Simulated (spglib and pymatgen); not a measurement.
```yaml
crystal:
  lattice:
    - [7.27906, 0.00000, 0.00000]
    - [-2.37233, 8.63747, 0.00000]
    - [-1.13053, -3.27198, 8.44223]
  atoms:
    - { symbol: Y, position: [0.46940, 0.78620, 0.58720] }
    - { symbol: Y, position: [0.53060, 0.21380, 0.41280] }
    - { symbol: Y, position: [0.37650, 0.45350, 0.74700] }
    - { symbol: Y, position: [0.62350, 0.54650, 0.25300] }
    - { symbol: Y, position: [0.86090, 0.63530, 0.67880] }
    - { symbol: Y, position: [0.13910, 0.36470, 0.32120] }
    - { symbol: Co, position: [0.50000, 0.50000, 0.50000] }
    - { symbol: Br, position: [0.41270, 0.12620, 0.67590] }
    - { symbol: Br, position: [0.58730, 0.87380, 0.32410] }
    - { symbol: Br, position: [0.04900, 0.68380, 0.41370] }
    - { symbol: Br, position: [0.95100, 0.31620, 0.58630] }
    - { symbol: Br, position: [0.28790, 0.76150, 0.85090] }
    - { symbol: Br, position: [0.71210, 0.23850, 0.14910] }
    - { symbol: Br, position: [0.24240, 0.41290, 0.03750] }
    - { symbol: Br, position: [0.75760, 0.58710, 0.96250] }
    - { symbol: Br, position: [0.85360, 0.95990, 0.77490] }
    - { symbol: Br, position: [0.14640, 0.04010, 0.22510] }
```

Q: Reduce this cell to its standard setting and name the space group.

A: Triclinic, point group -1, Pearson symbol aP17; the primitive cell holds 17 atoms. Sites, in one of the equivalent choices of origin:

Space group P-1 (No. 2); a = 7.279 Å, b = 8.957 Å, c = 9.124 Å, α = 108.24°, β = 97.12°, γ = 105.36°

| atom | site | symmetry | x | y | z |
|---|---|---|---|---|---|
| Y | 2i | 1 | 0.5306 | 0.2138 | 0.4128 |
| Y | 2i | 1 | 0.6235 | 0.5465 | 0.2530 |
| Y | 2i | 1 | 0.1391 | 0.3647 | 0.3212 |
| Co | 1h | -1 | 0.5000 | 0.5000 | 0.5000 |
| Br | 2i | 1 | 0.4127 | 0.1262 | 0.6759 |
| Br | 2i | 1 | 0.0490 | 0.6838 | 0.4137 |
| Br | 2i | 1 | 0.7121 | 0.2385 | 0.1491 |
| Br | 2i | 1 | 0.2424 | 0.4129 | 0.0375 |
| Br | 2i | 1 | 0.1464 | 0.0401 | 0.2251 |

The structure is the DFT-relaxed one (GGA, GGA+U or r2SCAN) of Materials Project entry mp-1205373. Analysis: spglib and pymatgen, 0.01 Å.
